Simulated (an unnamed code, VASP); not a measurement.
**CoTe2Pt in two plane-wave programs**

Wanted: the spread between two codes on one cell, functional and k mesh. The two relaxations start from unlike cells of this crystal (the structure described is the unnamed code's start), so only their ends are compared.

Main program and level: unnamed code; plane waves, with VASP 6.6.1 beside it; LDA, DFT+U.

### Step 1. Set-up

It takes space group R-3m (No. 166, trigonal). The conventional cell has a = 3.306 Å, b = 3.306 Å, c = 20.277 Å, α = 90.00°, β = 90.00°, γ = 120.00°. Nearest to Co lie 6 Te at 2.21 Å. Pt has 2 Te at 2.26 Å nearest. Te has 3 Co at 2.21 Å and 1 Pt at 2.26 Å and 3 Te at 2.95 Å nearest. As first built, before any earlier steps moved the atoms or strained the cell (in the runner's words): invented: CrPdO2 (R-3m) with Co for Cr, Pt for Pd, Te for O. Farther neighbours and most contacts between anions are not listed.

As a file:

```cif
data_structure
_symmetry_space_group_name_H-M 'R-3m:H'
_symmetry_Int_Tables_number 166
_cell_length_a 3.3059
_cell_length_b 3.3059
_cell_length_c 20.2775
_cell_angle_alpha 90.000
_cell_angle_beta 90.000
_cell_angle_gamma 120.000
_cell_volume 191.93
loop_
_atom_site_label
_atom_site_type_symbol
_atom_site_symmetry_multiplicity
_atom_site_Wyckoff_symbol
_atom_site_fract_x
_atom_site_fract_y
_atom_site_fract_z
_atom_site_occupancy
Co1 Co 3 b 0.33333 0.66667 0.16667 1
Pt1 Pt 3 a 0.00000 0.00000 0.00000 1
Te1 Te 6 c 0.66667 0.33333 0.22201 1
```

### Step 2. The unnamed code: relaxation of cell and atoms, LDA, DFT+U

The unnamed code runs on its default PAW (the set named soft_2) files.

The relaxed volume is the usual yardstick between codes: in a stiff, nearly cubic crystal its relative difference is about their pressure difference at one cell divided by the bulk modulus.

Input file input.yaml:

```yaml
crystal:
  lattice:
    - [1.652966, 0.95434, 6.759157]
    - [-1.652966, 0.95434, 6.759157]
    - [0.0, -1.908681, 6.759157]
  atoms:
    - { symbol: Co, position: [0.5, 0.5, 0.5], spin: 3.0 }
    - { symbol: Pt, position: [0.0, 0.0, 0.0] }
    - { symbol: Te, position: [0.88867409, 0.88867409, 0.88867409] }
    - { symbol: Te, position: [0.11132591, 0.11132591, 0.11132591] }
magnetization:
  spin_polarized: true
kpoints:
  mp_grid: { grid: [6, 6, 6] }
hamiltonian:
  xc: lda
  hubbard:
    sites: [{ species: Co, l: d, u_eff: 3.5 }]
    projectors: ortho-atomic
scf:
  occupations: { method: fermi_dirac, width: 0.1 }
  lower_state_search: "off"
relax:
  adjacent_minimum: "off"
  f_tol: 0.05
  max_steps: 40
  cell: { stress_tol: 0.5 }
```

The run is started by

```
> dft run input.yaml --threads 2 --pin off --max-ram 5120MiB --backend cpu --events-out ev --progress --plain --runs-dir out
```

Numbers of over 12 decimals in the logs are rounded to 6 here.

The log of the run:

```text
basis.fft_grid_basis auto: the FFT boxes are laid along the combinations [[1, 0, -1], [0, 1, -1], [0, 0, 1]] of the cell's own vectors, 3.306, 3.306 and 7.023 Å long. The dense box has 24×24×48 points. Along the cell's own vectors, as sized, it would have 48×48×48, 4.00 times as many. Of the 12 symmetry operations that the crystal satisfies within crystal.symmetry.tolerance (time reversal apart; of a slab, those that [...]
Engine: dft, aarch64-unknown-linux-gnu
Pseudopotentials: kind: paw
Pseudopotential: Co, paw, valence charge 17, recommended cutoff 420 eV (normal), Co.paw
Pseudopotential: Pt, paw, valence charge 18, recommended cutoff 420 eV (normal), Pt.paw
Pseudopotential: Te, paw, valence charge 16, recommended cutoff 420 eV (normal), Te.paw
Functional definition: SPW92
  exchange = slater_x
  correlation = pw_c
Crystal: 4 atoms, lattice volume = 63.975 Å³
Basis set: ecut = 420 eV, 1265 PW (Γ), FFT grids on a1−a3, a2−a3, a3
Bands: 42, of which v1, the nominal top of the filled ones, is band 34 counted from 1 (33 counted from 0)
Symmetry: 12 space group operations
Space group: R-3m (ITA 166), of the structure as read, at distance tolerance 4.0e-5 Å
Magnetic group: BNS 166.97 (UNI 1327), of the structure as read, at distance tolerance 4.0e-5 Å
k-points: 32 of 216
Non-local potential: Co, projectors of the file, l = 0: 3, l = 1: 2, l = 2: 3, l = 3: 1
Non-local potential: Pt, projectors of the file, l = 0: 3, l = 1: 2, l = 2: 2, l = 3: 1
Non-local potential: Te, projectors of the file, l = 0: 2, l = 1: 2, l = 2: 2, l = 3: 2
PAW form: soft (Blöchl's): semilocal exchange-correlation on the pseudo side does not see the compensation charge
PAW frozen core: Co, regenerated for the run's functional, and the local potential with it (the file was generated under x = pbe(κ = 0.804, μ = 0.219515), c = pbe(β = 0.066725))
PAW frozen core: Pt, regenerated for the run's functional, and the local potential with it (the file was generated under x = pbe(κ = 0.804, μ = 0.219515), c = pbe(β = 0.066725))
PAW frozen core: Te, regenerated for the run's functional, and the local potential with it (the file was generated under x = pbe(κ = 0.804, μ = 0.219515), c = pbe(β = 0.066725))
PAW one-centre angular grid: Co, 590 points (default); XC on 64 Gauss nodes
PAW one-centre angular grid: Pt, 590 points (default); XC on 64 Gauss nodes
PAW one-centre angular grid: Te, 590 points (default); XC on 64 Gauss nodes
Initial density: superposition of atomic densities (chi_scale 0.1, normalization cell)
Starting moments: Σ|m| = 3 μB on 1 of 4 sites
Initial wavefunctions: pseudopotential atomic-orbital guess
Functional: x = slater, c = lda
SCF iter   1: F=—  HF=-30956.336447 eV  |F-HF|=—  |Δ(HF+E_count)|=         —  Δρ=2.23e-1 (↑5.66e-2 ↓2.23e-1)  dr2=3.52e1  dr2_m=9.96e0  M=0.435 μB ∫|m|=0.769 μB  β_m=0.30  ethr=3.10e-3  ⟨swp⟩=7.7  Hψ=11425  notcnv=0  defer=16
preconditioner: auto → Kerker (q_TF=auto, 2.749 Å⁻¹)  [metal: Δε(μ)=0.048 eV  Ē_g=11.653 eV  σ=0.100 eV  W_gap=0.12  n_scr=28 (ndim 8)  ℏωp=25.8 eV  f_vac=0.000  D(μ)=1.64/eV (n_scr^D=4)]
spin=Collinear: Kerker preconditioning applied to the charge; magnetization (m = ρ↑ − ρ↓) channel mixes plain (no charge-response kernel on spin).
SCF iter   2: F=—  HF=-30954.437778 eV  |F-HF|=—  |Δ(HF+E_count)|=    1.90e0  Δρ=1.30e-1 (↑1.30e-1 ↓1.12e-1)  dr2=2.91e0  dr2_m=8.13e0  M=0.542 μB ∫|m|=1.157 μB  β_m=0.30  ethr=3.10e-3  ⟨swp⟩=3.1  Hψ=6083  notcnv=0  defer=119
SCF iter   3: F=—  HF=-30954.289677 eV  |F-HF|=—  |Δ(HF+E_count)|=   1.48e-1  Δρ=1.32e-1 (↑1.17e-1 ↓1.32e-1)  dr2=2.56e0  dr2_m=8.87e0  M=0.477 μB ∫|m|=1.091 μB  β_m=0.30  ethr=3.10e-3  ⟨swp⟩=2.0  Hψ=4010  notcnv=0  defer=135
SCF iter   4: F=—  HF=-30953.922379 eV  |F-HF|=—  |Δ(HF+E_count)|=   3.67e-1  Δρ=1.36e-1 (↑1.36e-1 ↓9.90e-2)  dr2=8.97e-1  dr2_m=8.00e0  M=0.490 μB ∫|m|=1.235 μB  β_m=0.30  ethr=3.10e-3  ⟨swp⟩=3.0  Hψ=3876  notcnv=0  defer=135
SCF iter   5: F=—  HF=-30954.440168 eV  |F-HF|=—  |Δ(HF+E_count)|=   5.18e-1  Δρ=9.87e-2 (↑9.17e-2 ↓9.87e-2)  dr2=9.47e-2  dr2_m=5.31e0  M=0.381 μB ∫|m|=0.996 μB  β_m=0.30  ethr=1.34e-3  ⟨swp⟩=2.1  Hψ=4010  notcnv=0  defer=140
Mixer restart at iter 5: flushing history
spin-set hold released at iteration 5 (the charge has settled, or the pull on large starting moments outlasts its swing): the magnetisation degrees of freedom join the quasi-Newton model from the next iteration; the mixer history was flushed
[...]
SCF iter   3: F=—  HF=-30959.507772 eV  |F-HF|=—  |Δ(HF+E_count)|=   2.45e-4  Δρ=7.30e-4 (↑4.45e-4 ↓7.30e-4)  dr2=1.50e-3  dr2_m=1.88e-4  M=-0.002 μB ∫|m|=0.003 μB  β_m=0.35  ethr=3.60e-6  ⟨swp⟩=2.0  Hψ=3177  notcnv=0
SCF iter   4: F=—  HF=-30959.507697 eV  |F-HF|=—  |Δ(HF+E_count)|=   7.52e-5  Δρ=3.04e-4 (↑3.04e-4 ↓2.39e-4)  dr2=2.63e-4  dr2_m=2.95e-5  M=-0.001 μB ∫|m|=0.002 μB  β_m=0.40  ethr=2.23e-6  ⟨swp⟩=1.0  Hψ=2688  notcnv=0
SCF iter   5: F=—  HF=-30959.507678 eV  |F-HF|=—  |Δ(HF+E_count)|=   1.94e-5  Δρ=1.37e-4 (↑1.37e-4 ↓1.08e-4)  dr2=4.50e-5  dr2_m=3.49e-7  M=-0.001 μB ∫|m|=0.002 μB  β_m=0.70  ethr=3.93e-7  ⟨swp⟩=1.5  Hψ=3077  notcnv=0
[...]
SCF 9 converged in 12 iterations: F = -30959.507671 eV  dr2 = 1.65e-9
relax step   9: F+E_penalty+E_count = -30959.50767125 eV  Δ(F+E_penalty+E_count) = -5.038e-3 eV  max|allowed force component| = 3.928e-3 eV/Å  Δτ_max = 0.0014 Å  P = +0.185 GPa  Ω = 83.153 Å³  energy of the carried Pulay correction = -3.376e-4 eV  (12 SCF iters, dr2 threshold 4.00e-7 eV, accepted)
iter 1 solved again at ethr=2.56e-7 eV; its pass at ethr=3.10e-3 eV (dr2=1.71e-4 eV) is discarded
SCF iter   1: F=—  HF=-30959.507955 eV  |F-HF|=—  |Δ(HF+E_count)|=         —  Δρ=6.00e-5 (↑5.99e-5 ↓6.00e-5)  dr2=3.27e-7  dr2_m=9.67e-12  M=-0.000 μB ∫|m|=0.000 μB  β_m=0.30  ethr=2.56e-7  ⟨swp⟩=3.8  Hψ=17770  notcnv=0
preconditioner: auto → Kerker (q_TF=auto, 2.632 Å⁻¹)  [metal: Δε(μ)=0.042 eV  Ē_g=9.078 eV  σ=0.100 eV  W_gap=0.10  n_scr=30 (ndim 8)  ℏωp=22.7 eV  f_vac=0.001  D(μ)=2.67/eV (n_scr^D=22)]
spin=Collinear: Kerker preconditioning applied to the charge; magnetization (m = ρ↑ − ρ↓) channel mixes plain (no charge-response kernel on spin).
SCF iter   2: F=—  HF=-30959.507968 eV  |F-HF|=—  |Δ(HF+E_count)|=   1.28e-5  Δρ=4.76e-5 (↑4.75e-5 ↓4.76e-5)  dr2=1.24e-6  dr2_m=8.30e-12  M=-0.000 μB ∫|m|=0.000 μB  β_m=0.30  ethr=4.87e-10  ⟨swp⟩=2.3  Hψ=4796  notcnv=0
SCF iter   3: F=—  HF=-30959.507969 eV  |F-HF|=—  |Δ(HF+E_count)|=   1.47e-6  Δρ=3.46e-5 (↑3.45e-5 ↓3.46e-5)  dr2=2.27e-7  dr2_m=7.65e-12  M=-0.000 μB ∫|m|=0.000 μB  β_m=0.55  ethr=4.87e-10  ⟨swp⟩=1.9  Hψ=2807  notcnv=0
SCF iter   4: F=—  HF=-30959.507972 eV  |F-HF|=—  |Δ(HF+E_count)|=   2.53e-6  Δρ=4.02e-6 (↑4.02e-6 ↓3.87e-6)  dr2=2.81e-8  dr2_m=4.73e-12  M=-0.000 μB ∫|m|=0.000 μB  β_m=0.69  ethr=3.39e-10  ⟨swp⟩=2.0  Hψ=2752  notcnv=0
SCF iter   5: F=—  HF=-30959.507972 eV  |F-HF|=—  |Δ(HF+E_count)|=   5.58e-9  Δρ=2.98e-6 (↑2.98e-6 ↓2.86e-6)  dr2=2.45e-8  dr2_m=3.38e-12  M=-0.000 μB ∫|m|=0.000 μB  β_m=0.84  ethr=4.19e-11  ⟨swp⟩=2.0  Hψ=4592  notcnv=0
SCF iter   6: F=—  HF=-30959.507972 eV  |F-HF|=—  |Δ(HF+E_count)|=   1.66e-9  Δρ=2.07e-6 (↑2.07e-6 ↓1.97e-6)  dr2=1.19e-8  dr2_m=2.11e-12  M=-0.000 μB ∫|m|=0.000 μB  β_m=0.73  ethr=3.66e-11  ⟨swp⟩=1.0  Hψ=2688  notcnv=0
SCF iter   7: F=-30959.507972 eV  HF=-30959.507972 eV  |F-HF|=1.20e-10  |Δ(HF+E_count)|=  6.15e-10  Δρ=2.32e-7 (↑2.32e-7 ↓1.54e-7)  dr2=1.53e-10  dr2_m=1.44e-12  M=-0.000 μB ∫|m|=0.000 μB  ethr=5.97e-12  ⟨swp⟩=3.0  Hψ=8163  notcnv=0
the starting moments were not kept: the SCF closed with an absolute magnetisation of 3.9e-6 μB, where they sum to 3 μB in size (1 site). That is at most 0.1 of that sum. Measured as dr2_m measures the in/out step, that magnetisation stands 1.5e-11 eV from none, at or under the dr2_threshold of 4.0e-9 eV: it is no larger than a step whose dr2_m would equal this threshold.
SCF 10 converged in 7 iterations: F = -30959.507972 eV  dr2 = 1.53e-10
relax step  10: F+E_penalty+E_count = -30959.50797173 eV  Δ(F+E_penalty+E_count) = -3.005e-4 eV  max|allowed force component| = 3.943e-3 eV/Å  Δτ_max = 0.0000 Å  P = +0.181 GPa  Ω = 83.153 Å³  stress off target by 3.36e-1 GPa  SCF on the basis re-selected at this cell (its energy is not comparable with the rows above)  (7 SCF iters)
basis re-selected at this cell: Δ(F+E_penalty+E_count) = -3.005e-4 eV, ΔP = -0.004 GPa vs the last step (what re-selecting the basis moved, of the pressure what is left beyond the Pulay correction that the steps carried, after the strain that the cell walked since its last selection, with what the two solves' SCF thresholds leave and, on support functions, any second-order correction that the steps lacked; it is no m [...]
SCF converged after 7 iterations
Magnetization: -0.0000 μB (33.5000 up, 33.5000 down)
Absolute magnetization: 0.0000 μB (∫|ρ↑−ρ↓|, with the PAW one-centre terms)
Spin contamination: 0.0000 ħ² per cell (⟨S²⟩ above its minimum at these occupations)
Per-site moments (μB) at R_I (Å): [(-2.335030921861173e-6, 1.014604), (-1.9496864536566898e-7, 1.031054), (2.6473010026986894e-7, 1.014604), (2.6473010007321383e-7, 1.014604)]
Free energy (F): -30959.507972 eV
Harris-Foulkes:  -30959.507972 eV  (|F-HF|=1.20e-10)
Internal energy: -30959.424788 eV  (E = F + TS)
E sigma→0 (E₀):  -30959.466380 eV
Entropy (-TS):   -0.083184 eV (-20.796 meV/atom)
Fermi energy:    13.594846 eV
--- Per-component energies (eV) ---
  E_band       = -989.919737
  E_kinetic    = 1467.087361
  E_local      = -8537.329918  (includes V_loc(G=0)·N_el)
  E_nonlocal   = 68.102390
  E_hartree    = 4153.304611
  E_xc         = -667.194890
  E_vxc        = -719.171396  (∫ρ·V_xc dr)
  E_hubbard    = 2.132654  (on-site DFT+U / exact-exchange correction)
  E_vhub       = -10.134955  (the Hubbard potential's part of the band-sum identity)
  E_paw        = -19659.625728  (= ΣΔE_a)
  E_vpaw       = -1565.081385  (= ΣTr[D̂ρ^β])
  E_aug_tail   = -0.000158  (compensation charges beyond the density's cutoff)
  E_ewald      = -7788.140552
  E_core_change = 2.239442  (= ΣΔE_core)
  E_smearing   = -0.083184  (= −TS)
  E_closure    = -0.000000  (closes the sum)
  Σ components = -30959.507972   (vs F -30959.507972, Δ=0.00e0)
--- Forces (eV/Å), atoms counted from 1 ---
  atom   1  Co    -0.00000000     0.00000000     0.00000000
  atom   2  Pt    -0.00000000     0.00000000     0.00000000
  atom   3  Te    -0.00000000     0.00000000    -0.00394320
  atom   4  Te     0.00000000    -0.00000000     0.00394320
  max |Σ_I F_I| component: 2.31e-18 eV/Å
--- Stress (GPa, compression-positive) ---
        0.103701       0.000000      -0.000000
        0.000000       0.103701      -0.000000
       -0.000000      -0.000000       0.335547
  P = ⅓ Tr σ = 0.1810 GPa (1.810 kbar)
Occupation matrices written to <dir>
--- Relaxed structure (8 steps of the walk, 8 accepted, 2 SCFs on fresh bases) ---
  F+E_penalty+E_count = -30959.50797173 eV   max|allowed force component| = 3.943e-3 eV/Å   (the final SCF, on the basis selected at the relaxed cell)
  cell:  # Å, volume = 83.1529 Å³
    - [1.756181, 1.013931, 7.783025]
    - [-1.756181, 1.013931, 7.783025]
    - [0, -2.027863, 7.783025]
  atoms:
    - { symbol: Co, position: [0.5, 0.5, 0.5] }
    - { symbol: Pt, position: [0, 0, 0] }
    - { symbol: Te, position: [0.892950, 0.892950, 0.892950] }
    - { symbol: Te, position: [0.107050, 0.107050, 0.107050] }
```

Elapsed: 69 s, on 2 threads of Arm Neoverse V1, shared host; peak memory 0.59 GiB.

(Part 1 of 2 ends here.)

[Lines on the potential files, build, host, timing and source positions are cut from VASP's logs without a mark.]

[Logs are printed without paths, hosts, clocks, repeated set-up lines and the standing remarks that a program may print on its own settings, such as how far it seeks lower states.]

[Hosts, paths, dates, database ids (printed as entryN), source tags and the programs' standing remarks are cut or masked in the printed files.]

[VASP runs that did not converge can be left out without a line of their own.]
